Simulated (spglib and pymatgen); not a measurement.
Space group Fm-3m (No. 225); a = b = c = 10.354 Å, α = β = γ = 90.00°

```json
[
 {"atom": "Al", "site": "8c", "symmetry": "-43m", "x": "0.2500", "y": "0.2500", "z": "0.2500"},
 {"atom": "Ni", "site": "32f", "symmetry": ".3m", "x": "0.3825", "y": "0.3825", "z": "0.3825"},
 {"atom": "Ni", "site": "48h", "symmetry": "m.m2", "x": "0.0000", "y": "0.1691", "z": "0.1691"},
 {"atom": "Ni", "site": "4a", "symmetry": "m-3m", "x": "0.0000", "y": "0.0000", "z": "0.0000"},
 {"atom": "B", "site": "24e", "symmetry": "4m.m", "x": "0.0000", "y": "0.0000", "z": "0.2731"}
]
```

Task: Which reflections appear in the electron diffraction pattern down [210]?

Result: one of each Friedel pair, out to 0.58 1/Å (kinematic intensities, thin crystal, no double diffraction; above 0.5 % of the strongest):

```csv
hkl,g (1/Å),d (Å),I (%)
002,0.193,5.177,2.6
004,0.386,2.589,15
2 -4 0,0.432,2.315,16
2 -4 2,0.473,2.114,24
2 -4 -2,0.473,2.114,24
2 -4 4,0.579,1.726,13
2 -4 -4,0.579,1.726,13
006,0.579,1.726,100
```

The structure is the DFT-relaxed one (GGA, GGA+U or r2SCAN) of Materials Project entry mp-1214897. (spglib and pymatgen; tolerance 0.01 Å.)
